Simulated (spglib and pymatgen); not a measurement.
**MgInCu₄ in F-43m**

Space group F-43m (No. 216); a = b = c = 6.977 Å, α = β = γ = 90.00°

```
atom  site  symmetry       x       y       z
----  ----  --------  ------  ------  ------
Mg      4a      -43m  0.0000  0.0000  0.0000
In      4c      -43m  0.2500  0.2500  0.2500
Cu     16e       .3m  0.6252  0.6252  0.6252
```

Expand the sites to the full conventional cell.

24 atoms, in fractional coordinates:

| atom | x | y | z |
|---|---|---|---|
| Mg | 0.0000 | 0.0000 | 0.0000 |
| Mg | 0.0000 | 0.5000 | 0.5000 |
| Mg | 0.5000 | 0.0000 | 0.5000 |
| Mg | 0.5000 | 0.5000 | 0.0000 |
| In | 0.2500 | 0.2500 | 0.2500 |
| In | 0.2500 | 0.7500 | 0.7500 |
| In | 0.7500 | 0.2500 | 0.7500 |
| In | 0.7500 | 0.7500 | 0.2500 |
| Cu | 0.1252 | 0.1252 | 0.6252 |
| Cu | 0.1252 | 0.3748 | 0.8748 |
| Cu | 0.1252 | 0.6252 | 0.1252 |
| Cu | 0.1252 | 0.8748 | 0.3748 |
| Cu | 0.3748 | 0.1252 | 0.8748 |
| Cu | 0.3748 | 0.3748 | 0.6252 |
| Cu | 0.3748 | 0.6252 | 0.3748 |
| Cu | 0.3748 | 0.8748 | 0.1252 |
| Cu | 0.6252 | 0.1252 | 0.1252 |
| Cu | 0.6252 | 0.3748 | 0.3748 |
| Cu | 0.6252 | 0.6252 | 0.6252 |
| Cu | 0.6252 | 0.8748 | 0.8748 |
| Cu | 0.8748 | 0.1252 | 0.3748 |
| Cu | 0.8748 | 0.3748 | 0.1252 |
| Cu | 0.8748 | 0.6252 | 0.8748 |
| Cu | 0.8748 | 0.8748 | 0.6252 |

The structure is the DFT-relaxed one (GGA, GGA+U or r2SCAN) of Materials Project entry mp-30587. (spglib and pymatgen; tolerance 0.01 Å.)
